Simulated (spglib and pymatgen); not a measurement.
# CsGd(MoO$_{4}$)$_{2}$ in Pccm

```cif
data_Cs2Gd2Mo4O16
_chemical_formula_sum 'Cs2 Gd2 Mo4 O16'
_space_group_name_H-M_alt 'Pccm'
_space_group_IT_number 49
_space_group_name_Hall '-P 2 2c'
_cell_length_a 5.10865
_cell_length_b 9.67950
_cell_length_c 8.37366
_cell_angle_alpha 90.000
_cell_angle_beta 90.000
_cell_angle_gamma 90.000
loop_
_atom_site_label
_atom_site_type_symbol
_atom_site_symmetry_multiplicity
_atom_site_Wyckoff_symbol
_atom_site_fract_x
_atom_site_fract_y
_atom_site_fract_z
_atom_site_occupancy
Cs1 Cs 2 g 0.00000 0.50000 0.25000 1
Gd1 Gd 2 e 0.00000 0.00000 0.25000 1
Mo1 Mo 4 q 0.52185 0.19687 0.00000 1
O1 O 4 q 0.24976 0.06883 0.00000 1
O2 O 8 r 0.26228 0.18672 0.32892 1
O3 O 4 q 0.37924 0.36181 0.00000 1
```

### Question
Decompose the zone-centre vibrations into irreducible representations and say which are IR or Raman active.

### Answer
Point group mmm, 24 atoms in the primitive cell, 72 modes. Γ = 9Ag + 11B1g + 8B2g + 8B3g + 6Au + 8B1u + 11B2u + 11B3u. Acoustic: B1u + B2u + B3u. IR active: 7B1u + 10B2u + 10B3u. Raman active: 9Ag + 11B1g + 8B2g + 8B3g. Silent: 6Au. (Labels as in phonopy's character tables, standard setting.)

The structure is the DFT-relaxed one (GGA, GGA+U or r2SCAN) of Materials Project entry mp-1213392. By spglib and pymatgen, symprec 0.01 Å.
